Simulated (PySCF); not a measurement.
PySCF input file for Be(GeH3)2 (BeGe2H6), SMILES [GeH3][Be][GeH3], TDDFT-PBE/def2-SVPD. The structure is a stationary point at PBE-D3(BJ)/def2-SVP. The structure was generated by enumeration; whether it is a known compound was not checked.

```python
import numpy as np
from pyscf import gto, scf, dft, tdscf

mol = gto.M(
    atom='''
    Be    0.00000000   -0.00000000   -0.00000000
    Ge    0.00000000   -0.00000000   -2.20896321
    H     1.43336537   -0.03728306   -2.81664850
    H    -0.74897077   -1.22268930   -2.81664850
    H    -0.68439461    1.25997237   -2.81664850
    Ge    0.00000000    0.00000000    2.20896321
    H     1.43336537    0.03728306    2.81664851
    H    -0.74897077    1.22268930    2.81664850
    H    -0.68439461   -1.25997236    2.81664851
    ''',
    basis='def2-SVPD',
    charge=0,
    spin=0,
    symmetry=True,
    max_memory=1600,
    verbose=4,
)
mf = dft.RKS(mol, xc='pbe').density_fit(auxbasis='def2-universal-jkfit')
mf.grids.level = 3
mf.conv_tol = 1e-9
mf.max_cycle = 100
mf.kernel()
mf.grids = dft.Grids(mol).set(level=1).build(with_non0tab=True)  # coarser grid for the response kernel
td = tdscf.TDDFT(mf)
td.singlet = True
td.nstates = 10
td.conv_tol = 1e-4
td.positive_eig_threshold = 1e-6
td.kernel(x0=td.get_init_guess(mf, 15))
td.analyze()
tt = tdscf.TDA(mf)
tt.singlet = False
tt.nstates = 4
tt.conv_tol = 1e-4
tt.positive_eig_threshold = 1e-6
tt.kernel(x0=tt.get_init_guess(mf, 9))
tt.analyze(verbose=3)
```

Program output:

```
PySCF version 2.14.0

[INPUT] verbose = 4
[INPUT] num. atoms = 9
[INPUT] num. electrons = 74
[INPUT] charge = 0
[INPUT] spin (= nelec alpha-beta = 2S) = 0
[INPUT] symmetry True subgroup None
[INPUT] Mole.unit = angstrom
[INPUT] Symbol           X                Y                Z      unit          X                Y                Z       unit  Magmom
[INPUT]  1 Be     0.000000000000   0.000000000000   0.000000000000 AA    0.000000000000   0.000000000000   0.000000000000 Bohr   0.0
[INPUT]  2 Ge     0.000000000000   0.000000000000  -2.208963210000 AA    0.000000000000   0.000000000000  -4.174335486140 Bohr   0.0
[INPUT]  3 H      1.433365370000  -0.037283060000  -2.816648500000 AA    2.708667985736  -0.070454772486  -5.322694254167 Bohr   0.0
[INPUT]  4 H     -0.748970770000  -1.222689300000  -2.816648500000 AA   -1.415349630605  -2.310547912436  -5.322694254167 Bohr   0.0
[INPUT]  5 H     -0.684394610000   1.259972370000  -2.816648500000 AA   -1.293318374029   2.381002703819  -5.322694254167 Bohr   0.0
[INPUT]  6 Ge     0.000000000000   0.000000000000   2.208963210000 AA    0.000000000000   0.000000000000   4.174335486140 Bohr   0.0
[INPUT]  7 H      1.433365370000   0.037283060000   2.816648510000 AA    2.708667985736   0.070454772486   5.322694273064 Bohr   0.0
[INPUT]  8 H     -0.748970770000   1.222689300000   2.816648500000 AA   -1.415349630605   2.310547912436   5.322694254167 Bohr   0.0
[INPUT]  9 H     -0.684394610000  -1.259972360000   2.816648510000 AA   -1.293318374029  -2.381002684922   5.322694273064 Bohr   0.0

nuclear repulsion = 274.758836873438
point group symmetry = D3, use subgroup C2
symmetry origin: [-5.10736789e-10  2.55368399e-10  5.10736786e-10]
symmetry axis x: [9.42782184e-11 1.00000000e+00 1.14195085e-10]
symmetry axis y: [ 2.11739676e-11 -1.14195085e-10  1.00000000e+00]
symmetry axis z: [ 1.00000000e+00 -9.42782184e-11 -2.11739676e-11]
num. orbitals of irrep A = 68
num. orbitals of irrep B = 68
number of shells = 58
number of NR pGTOs = 242
number of NR cGTOs = 136
basis = def2-SVPD
ecp = {}


[settings echo left out]
init E= -4169.77998974154
HOMO (B) = -0.271745626146504  LUMO (A) = -0.115673827510725  gap/eV = 4.24693
cycle= 1 E= -4171.07419931471  delta_E= -1.29  |g|= 0.652  |ddm|= 3.29
HOMO (B) = -0.244340259853836  LUMO (A) = -0.104062758953112  gap/eV = 3.81715
cycle= 2 E= -4171.05879837489  delta_E= 0.0154  |g|= 0.77  |ddm|= 1.11
HOMO (B) = -0.229587774861344  LUMO (A) = -0.0907423501497808  gap/eV = 3.77818
cycle= 3 E= -4171.11359701579  delta_E= -0.0548  |g|= 0.0469  |ddm|= 0.788
HOMO (B) = -0.239831972162123  LUMO (A) = -0.0975872614025577  gap/eV = 3.87068
cycle= 4 E= -4171.11435436587  delta_E= -0.000757  |g|= 0.007  |ddm|= 0.123
HOMO (B) = -0.239468204064493  LUMO (A) = -0.0971993295568936  gap/eV = 3.87133
cycle= 5 E= -4171.11437359436  delta_E= -1.92e-05  |g|= 0.00187  |ddm|= 0.016
HOMO (B) = -0.239632686067147  LUMO (A) = -0.0974664093474931  gap/eV = 3.86854
cycle= 6 E= -4171.11437527256  delta_E= -1.68e-06  |g|= 0.000635  |ddm|= 0.00495
HOMO (B) = -0.23956008427845  LUMO (A) = -0.0973638447667162  gap/eV = 3.86936
cycle= 7 E= -4171.11437546864  delta_E= -1.96e-07  |g|= 1.79e-05  |ddm|= 0.00155
HOMO (B) = -0.239557526565946  LUMO (A) = -0.0973627636035319  gap/eV = 3.86932
cycle= 8 E= -4171.11437546879  delta_E= -1.46e-10  |g|= 3.59e-06  |ddm|= 9.45e-05
HOMO (B) = -0.239558243657761  LUMO (A) = -0.0973635511203175  gap/eV = 3.86931
Extra cycle  E= -4171.11437546878  delta_E= 3.64e-12  |g|= 2.22e-06  |ddm|= 2.21e-05
converged SCF energy = -4171.11437546878
tot grids = 34752
Overwritten attributes  positive_eig_threshold  of <class 'pyscf.tdscf.rks.CasidaTDDFT'>


******** <class 'pyscf.tdscf.rks.CasidaTDDFT'> for <class 'pyscf.df.df_jk.DFSymAdaptedRKS'> ********
nstates = 10 singlet
deg_eia_thresh = 1.000e-03
wfnsym = None
conv_tol = 0.0001
eigh lindep = 1e-12
eigh level_shift = 0
eigh max_cycle = 100


Excitation energies (eV)
[4.03364657 4.03365574 5.42141693 5.51347838 5.54711186 5.54711864
 5.5818885  5.58190623 5.67605152 5.73854189]

** Singlet excitation energies and oscillator strengths **
Excited State   1:    B      4.03365 eV    307.37 nm  f=0.0000
      37 -> 38       -0.70374
Excited State   2:    A      4.03366 eV    307.37 nm  f=0.0000
      37 -> 39       -0.70374
Excited State   3:    A      5.42142 eV    228.69 nm  f=0.0000
      34 -> 38       -0.49998
      35 -> 39        0.50001
Excited State   4:    B      5.51348 eV    224.87 nm  f=0.0000
      32 -> 38        0.49998
      33 -> 39       -0.50001
Excited State   5:    B      5.54711 eV    223.51 nm  f=0.0000
      34 -> 39       -0.49362
      35 -> 38        0.49360
Excited State   6:    A      5.54712 eV    223.51 nm  f=0.0000
      34 -> 38       -0.49362
      35 -> 39       -0.49360
Excited State   7:    A      5.58189 eV    222.12 nm  f=0.0029
      32 -> 39        0.42982
      33 -> 38       -0.42984
      36 -> 38       -0.34966
Excited State   8:    B      5.58191 eV    222.12 nm  f=0.0029
      32 -> 38       -0.42987
      33 -> 39       -0.42985
      36 -> 39        0.34961
Excited State   9:    B      5.67605 eV    218.43 nm  f=0.0006
      34 -> 39        0.37669
      35 -> 38        0.37671
      37 -> 40       -0.45916
Excited State  10:    A      5.73854 eV    216.06 nm  f=0.0749
      32 -> 39       -0.24567
      33 -> 38        0.24566
      36 -> 38       -0.58328
      37 -> 43        0.15611

** Transition electric dipole moments (AU) **
state          X           Y           Z        Dip. S.      Osc.
  1        -0.0000      0.0001      0.0000      0.0000      0.0000
  2        -0.0001     -0.0000      0.0000      0.0000      0.0000
  3        -0.0000      0.0000     -0.0000      0.0000      0.0000
  4        -0.0000     -0.0000      0.0001      0.0000      0.0000
  5        -0.0000      0.0116      0.0000      0.0001      0.0000
  6        -0.0117     -0.0000      0.0000      0.0001      0.0000
  7         0.1455     -0.0000     -0.0000      0.0212      0.0029
  8         0.0000     -0.1455      0.0000      0.0212      0.0029
  9        -0.0000      0.0000      0.0652      0.0043      0.0006
 10         0.7297      0.0000     -0.0000      0.5324      0.0749

** Transition velocity dipole moments (imaginary part, AU) **
state          X           Y           Z        Dip. S.      Osc.
  1        -0.0000      0.0000      0.0000      0.0000      0.0000
  2        -0.0000     -0.0000     -0.0000      0.0000      0.0000
  3        -0.0000      0.0000      0.0000      0.0000      0.0000
  4        -0.0000     -0.0000      0.0000      0.0000      0.0000
  5         0.0000      0.0027      0.0000      0.0000      0.0000
  6        -0.0027      0.0000     -0.0000      0.0000      0.0000
  7         0.0325      0.0000      0.0000      0.0011      0.0034
  8        -0.0000     -0.0325      0.0000      0.0011      0.0034
  9        -0.0000      0.0000      0.0195      0.0004      0.0012
 10         0.1596      0.0000     -0.0000      0.0255      0.0806

** Transition magnetic dipole moments (imaginary part, AU) **
state          X           Y           Z
  1        -0.0000      1.0789      0.0000
  2        -1.0789      0.0000     -0.0000
  3        -0.0000      0.0000      0.0000
  4         0.0000      0.0000     -0.5122
  5         0.0000      0.1522      0.0000
  6        -0.1522      0.0000      0.0000
  7        -0.0231     -0.0000      0.0000
  8        -0.0000      0.0231      0.0000
  9         0.0000      0.0000     -0.0006
 10         0.0005     -0.0000     -0.0000
Overwritten attributes  positive_eig_threshold  of <class 'pyscf.tdscf.rks.TDA'>


******** <class 'pyscf.tdscf.rks.TDA'> for <class 'pyscf.df.df_jk.DFSymAdaptedRKS'> ********
nstates = 4 triplet
deg_eia_thresh = 1.000e-03
wfnsym = None
conv_tol = 0.0001
eigh lindep = 1e-12
eigh level_shift = 0
eigh max_cycle = 100


Excitation energies (eV)
[3.47438433 3.47439094 4.32044794 4.32047795]

** Triplet excitation energies and oscillator strengths **
Excited State   1:    B      3.47438 eV    356.85 nm  f=0.0000
Excited State   2:    A      3.47439 eV    356.85 nm  f=0.0000
Excited State   3:    A      4.32045 eV    286.97 nm  f=0.0000
Excited State   4:    B      4.32048 eV    286.97 nm  f=0.0000
```

The run converged.
